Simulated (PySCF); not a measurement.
PySCF input (HF/def2-TZVPD):

```python
from pyscf import gto, scf, dft

mol = gto.M(
    atom='''
    Al    0.08743083    0.01634629    0.06463959
    H    -0.35206385   -1.45883506   -0.37059039
    H    -0.78453698    1.24633333   -0.46972425
    ''',
    basis='def2-tzvpd',
    charge=0,
    spin=1,
    verbose=4,
)

mf = scf.UHF(mol).density_fit(auxbasis='def2-universal-jkfit')
mf.conv_tol = 1e-9
mf.max_cycle = 100
mf.max_memory = 1500
mf.kernel()
if not mf.converged:
    mf = mf.newton()
    mf.kernel(mf.make_rdm1())
for _ in range(2):
    mo, _, stable, _ = mf.stability(return_status=True)
    if stable:
        break
    mf.kernel(mf.make_rdm1(mo, mf.mo_occ))
mf.analyze()
```

End of the output:

```
Extra cycle  E= -243.033132840757  delta_E= -5.66e-11  |g|= 3.09e-06  |ddm|= 8.47e-06
converged SCF energy = -243.033132840757  <S^2> = 0.75431868  2S+1 = 2.004314
uhf_internal: lowest eigs of H = [0.13813419 0.32847415 0.32891858]
<class 'pyscf.df.df_jk.DFUHF'> wavefunction is stable in the internal stability analysis
**** SCF Summaries ****
Total Energy =                        -243.033132840756593
Nuclear Repulsion Energy =               8.794283330145108
One-electron Energy =                 -355.361300740015736
Two-electron Energy =                  103.533884569114036
Two-electron Coulomb Energy =          122.376245974021160
DFT Exchange-Correlation Energy =      -18.842361404907123
HOMO-LUMO gap [eV] =                     8.964416369320304
**** MO energy ****
                             alpha | beta                alpha | beta
MO #1   energy= -58.4891037400972  | -58.4844218247833  occ= 1 | 1
MO #2   energy= -4.90461723141398  | -4.89663955682035  occ= 1 | 1
MO #3   energy= -3.22043720736156  | -3.21306140113188  occ= 1 | 1
MO #4   energy= -3.21614630155454  | -3.2110823636718   occ= 1 | 1
MO #5   energy= -3.21373522706064  | -3.20484691638981  occ= 1 | 1
MO #6   energy= -0.560512831020405 | -0.523207207073845 occ= 1 | 1
MO #7   energy= -0.439227721337721 | -0.415829310040856 occ= 1 | 1
MO #8   energy= -0.300662698637113 | 0.0287735293716906 occ= 1 | 0
MO #9   energy= 0.0193222092677932 | 0.0419025832705788 occ= 0 | 0
MO #10  energy= 0.0561474238195014 | 0.0701513853361337 occ= 0 | 0
MO #11  energy= 0.0975695195012454 | 0.107231332636646  occ= 0 | 0
MO #12  energy= 0.104489386692203  | 0.114318291320394  occ= 0 | 0
MO #13  energy= 0.11508396973813   | 0.117655863592485  occ= 0 | 0
MO #14  energy= 0.115127508311814  | 0.122409868087632  occ= 0 | 0
MO #15  energy= 0.116484295369754  | 0.123986187838929  occ= 0 | 0
MO #16  energy= 0.151194962337236  | 0.152713261620384  occ= 0 | 0
MO #17  energy= 0.170882977370745  | 0.190582807062869  occ= 0 | 0
MO #18  energy= 0.229356188399247  | 0.237721275834282  occ= 0 | 0
MO #19  energy= 0.242221607416301  | 0.270870924688341  occ= 0 | 0
MO #20  energy= 0.290803597134285  | 0.294544864793776  occ= 0 | 0
MO #21  energy= 0.301040482894029  | 0.305638387157495  occ= 0 | 0
MO #22  energy= 0.303755483168705  | 0.319240156296576  occ= 0 | 0
MO #23  energy= 0.327393395871951  | 0.3388756281302    occ= 0 | 0
MO #24  energy= 0.332593220673749  | 0.370348281862435  occ= 0 | 0
MO #25  energy= 0.3335047570429    | 0.371447283402005  occ= 0 | 0
MO #26  energy= 0.392794133971789  | 0.405192365050025  occ= 0 | 0
MO #27  energy= 0.397347377825251  | 0.406397619193054  occ= 0 | 0
MO #28  energy= 0.399481200658559  | 0.417929093746338  occ= 0 | 0
MO #29  energy= 0.401290026015862  | 0.419527561571084  occ= 0 | 0
MO #30  energy= 0.474911134702118  | 0.488131431216335  occ= 0 | 0
MO #31  energy= 0.593051832592421  | 0.59565004503515   occ= 0 | 0
MO #32  energy= 0.598882392318058  | 0.616111725095907  occ= 0 | 0
MO #33  energy= 0.652660403064196  | 0.667425486123527  occ= 0 | 0
MO #34  energy= 0.70802778211398   | 0.723384448193315  occ= 0 | 0
MO #35  energy= 0.895358683453139  | 0.920223760766246  occ= 0 | 0
MO #36  energy= 0.908050572634592  | 0.929357930943612  occ= 0 | 0
MO #37  energy= 0.952907985779869  | 0.958054714535621  occ= 0 | 0
MO #38  energy= 0.958780510291839  | 0.968662575282162  occ= 0 | 0
MO #39  energy= 0.982171310243631  | 0.989431631225647  occ= 0 | 0
MO #40  energy= 0.99201206394968   | 1.00938360798687   occ= 0 | 0
MO #41  energy= 1.01267262577441   | 1.02801375323186   occ= 0 | 0
MO #42  energy= 1.01315601286252   | 1.0389568788848    occ= 0 | 0
MO #43  energy= 1.03881899158374   | 1.0548068745929    occ= 0 | 0
MO #44  energy= 1.04866920911986   | 1.06958522917234   occ= 0 | 0
MO #45  energy= 1.1283571769656    | 1.14195619171481   occ= 0 | 0
MO #46  energy= 1.22345714353974   | 1.2359689231207    occ= 0 | 0
MO #47  energy= 1.98412796322992   | 1.99483148874731   occ= 0 | 0
MO #48  energy= 2.01740692368155   | 2.02705044523133   occ= 0 | 0
MO #49  energy= 2.10643284816887   | 2.11567023496172   occ= 0 | 0
MO #50  energy= 2.1921356147792    | 2.20076454384738   occ= 0 | 0
MO #51  energy= 2.24538291995202   | 2.25717881012438   occ= 0 | 0
MO #52  energy= 2.28201437845646   | 2.30616872456236   occ= 0 | 0
MO #53  energy= 2.38574102945895   | 2.39180289451295   occ= 0 | 0
MO #54  energy= 2.48741161063598   | 2.49949621538481   occ= 0 | 0
MO #55  energy= 2.63011139880812   | 2.63801063328201   occ= 0 | 0
MO #56  energy= 3.1163623585154    | 3.12540230003185   occ= 0 | 0
MO #57  energy= 3.18658417418324   | 3.19478947106264   occ= 0 | 0
MO #58  energy= 7.5573795511992    | 7.56553210106231   occ= 0 | 0
MO #59  energy= 9.852761130487     | 9.85529641608447   occ= 0 | 0
MO #60  energy= 10.0074580467148   | 10.0185462332753   occ= 0 | 0
MO #61  energy= 10.1058011196996   | 10.1075752292704   occ= 0 | 0

To work with the spin densities directly, `use mulliken_meta_spin()` only printing them here.

 ** Mulliken spin pop alpha/beta on meta-lowdin orthogonal AOs **
 ** Mulliken Spin Density (per AO)  **
spin_pop of  0 Al 1s        0.00001
spin_pop of  0 Al 2s        0.00020
spin_pop of  0 Al 3s        0.28507
spin_pop of  0 Al 4s        0.00347
spin_pop of  0 Al 5s        0.00005
spin_pop of  0 Al 6s        0.00001
spin_pop of  0 Al 2px      -0.00000
spin_pop of  0 Al 2py      -0.00000
spin_pop of  0 Al 2pz      -0.00000
spin_pop of  0 Al 3px       0.38503
spin_pop of  0 Al 3py      -0.01276
spin_pop of  0 Al 3pz       0.21079
spin_pop of  0 Al 4px      -0.00065
spin_pop of  0 Al 4py       0.00007
spin_pop of  0 Al 4pz      -0.00036
spin_pop of  0 Al 5px      -0.00013
spin_pop of  0 Al 5py       0.00001
spin_pop of  0 Al 5pz      -0.00007
spin_pop of  0 Al 6px       0.00000
spin_pop of  0 Al 6py       0.00000
spin_pop of  0 Al 6pz       0.00000
spin_pop of  0 Al 3dxy      0.00003
spin_pop of  0 Al 3dyz     -0.00023
spin_pop of  0 Al 3dz^2     0.00116
spin_pop of  0 Al 3dxz      0.00261
spin_pop of  0 Al 3dx2-y2    0.00564
spin_pop of  0 Al 4dxy     -0.00003
spin_pop of  0 Al 4dyz     -0.00002
spin_pop of  0 Al 4dz^2     0.00000
spin_pop of  0 Al 4dxz      0.00000
spin_pop of  0 Al 4dx2-y2    0.00003
spin_pop of  0 Al 5dxy     -0.00003
spin_pop of  0 Al 5dyz     -0.00001
spin_pop of  0 Al 5dz^2    -0.00001
spin_pop of  0 Al 5dxz      0.00002
spin_pop of  0 Al 5dx2-y2    0.00001
spin_pop of  0 Al 4f-3      0.00006
spin_pop of  0 Al 4f-2     -0.00012
[...]
```
